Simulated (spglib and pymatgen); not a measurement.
Space group P2₁/c (No. 14); a = 5.487 Å, b = 5.623 Å, c = 9.549 Å, α = 90.00°, β = 124.90°, γ = 90.00°

```
atom  site  symmetry       x       y       z
----  ----  --------  ------  ------  ------
Ca      4e         1  0.2371  0.5503  0.2494
Fe      2a        -1  0.0000  0.0000  0.0000
Sb      2d        -1  0.5000  0.0000  0.5000
O       4e         1  0.6556  0.4697  0.2479
O       4e         1  0.2516  0.2930  0.4510
O       4e         1  0.8429  0.2976  0.0475
```

Question: List the strongest reflections for Cu Kα radiation (λ = 1.54184 Å).

Answer: Simulated powder pattern, Cu Kα, λ = 1.54184 Å (kinematic, ideal powder, no thermal factors, no anomalous dispersion; the 30 strongest lines at most, above 1 %, up to 2θ = 90°):

| 2θ (°) | I/Imax (%) | hkl |
|---|---|---|
| 19.43 | 26 | (011) |
| 19.73 | 9.6 | (100) |
| 19.78 | 16 | (-1 0 2) |
| 22.64 | 71 | (-1 1 1) |
| 22.71 | 32 | (002) |
| 31.83 | 50 | (020) |
| 32.25 | 100 | (111) |
| 32.32 | 99 | (-1 1 3) |
| 32.64 | 46 | (-2 0 2) |
| 37.73 | 9.7 | (120) |
| 38.22 | 9.0 | (-1 0 4) |
| 38.24 | 14 | (-2 1 1) |
| 46.24 | 62 | (-2 2 2) |
| 46.37 | 34 | (004) |
| 51.52 | 14 | (-1 3 1) |
| 52.06 | 9.3 | (220) |
| 52.15 | 16 | (-2 2 4)+(113) |
| 52.25 | 7.6 | (-1 1 5) |
| 56.97 | 17 | (131) |
| 57.02 | 17 | (-1 3 3) |
| 57.34 | 23 | (024) |
| 57.77 | 11 | (202) |
| 57.95 | 11 | (-2 0 6) |
| 57.96 | 25 | (-3 1 1) |
| 58.09 | 24 | (-3 1 5) |
| 67.48 | 15 | (222) |
| 67.64 | 15 | (-2 2 6) |
| 68.40 | 6.6 | (-4 0 4) |
| 76.92 | 7.9 | (115) |
| 77.03 | 7.9 | (-1 1 7) |

Coordinates from mp-20431 of the Materials Project (computed, not measured). (spglib and pymatgen; tolerance 0.01 Å.)
